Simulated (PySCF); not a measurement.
Gas-phase reaction: 2 SiF3 + 2 SiCl3F → 3 SiCl2F2 + SiF2

Method: PySCF energies (xtb for GFN2) plus ideal-gas RRHO corrections (1 bar). † marks an energy on the PBE0/def2-TZVP geometry and frequencies; other levels use their own. MP2 and CCSD(T) freeze the core. 6-31G* has spherical d functions here. Open shells (unrestricted): SiF3 (multiplicity 2); the rest are closed-shell singlets. GFN2 has no spin-polarisation term. B3LYP is the form with VWN-RPA correlation. MP2 isn't extrapolated to the basis-set limit; its ΔH°(298 K) is -229.8 kJ in def2-SVP and -222.1 kJ in def2-TZVPP. CCSD(T) isn't extrapolated to the basis-set limit; its ΔH°(298 K) is -250.7 kJ in def2-SVP and -243.8 kJ in def2-TZVPP. The harmonic model lacks anharmonicity and excited electronic states, which grow with temperature; levels with a mode under 35 cm⁻¹ are left out.

```
level                ΔE electronic, kJ  ΔH°(298 K), kJ  ΔS°(298 K), J/K  ΔG°(1800 K), kJ
-------------------  -----------------  --------------  ---------------  ---------------
B3LYP/6-31G*                      -254            -253               -3             -246
B3LYP/def2-TZVP†                  -233            -233               -3             -226
CCSD(T)/def2-SVP†                 -251            -251               -3             -244
CCSD(T)/def2-TZVPP†               -244            -244               -3             -237
GFN2-xTB                          -277            -276               -4             -267
MP2/def2-SVP†                     -230            -230               -3             -223
LDA/def2-TZVP†                    -239            -239               -3             -232
ωB97X-V/def2-TZVP†                -243            -242               -3             -236
```
ΔH° is lowest at GFN2-xTB and highest at MP2/def2-SVP†. No reference value is set beside these.
